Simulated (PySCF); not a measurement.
Gas-phase reaction: 2 AlCl₂ + 2 H + N₂H₂ = 2 AlCl₂NH₂

Method: PySCF energies plus ideal-gas RRHO corrections (1 bar). † marks an energy on the PBE0/def2-TZVP geometry and frequencies; other levels use their own. 6-31G* has spherical d functions here. Open shells (unrestricted): AlCl₂ (multiplicity 2), H (multiplicity 2); the rest are closed-shell singlets. B3LYP is the form with VWN-RPA correlation. AlCl₂NH₂: computed as isolated molecules; such fragments, hydroxides, amides, oligomers or adducts are transient or little studied in the gas. The harmonic model lacks anharmonicity and excited electronic states, which grow with temperature; levels with a mode under 35 cm⁻¹ are left out.

ΔH° and ΔS° at 298 K: B3LYP/6-31G* -1084 kJ, -381 J/K; B3LYP/def2-TZVP† -1124 kJ, -381 J/K; BLYP/def2-TZVP† -1080 kJ, -381 J/K.

Q: With the heat capacities included, give log10 K (1 bar) at 600, 800, 1000, 1400, 1800 K from B3LYP/6-31G*, B3LYP/def2-TZVP†, BLYP/def2-TZVP†.

A: 
| T (K) | B3LYP/6-31G* | B3LYP/def2-TZVP† | BLYP/def2-TZVP† |
|---|---|---|---|
| 600 | 74.4 | 77.9 | 74.1 |
| 800 | 50.9 | 53.5 | 50.6 |
| 1000 | 36.8 | 38.9 | 36.5 |
| 1400 | 20.7 | 22.2 | 20.5 |
| 1800 | 11.8 | 13.0 | 11.7 |
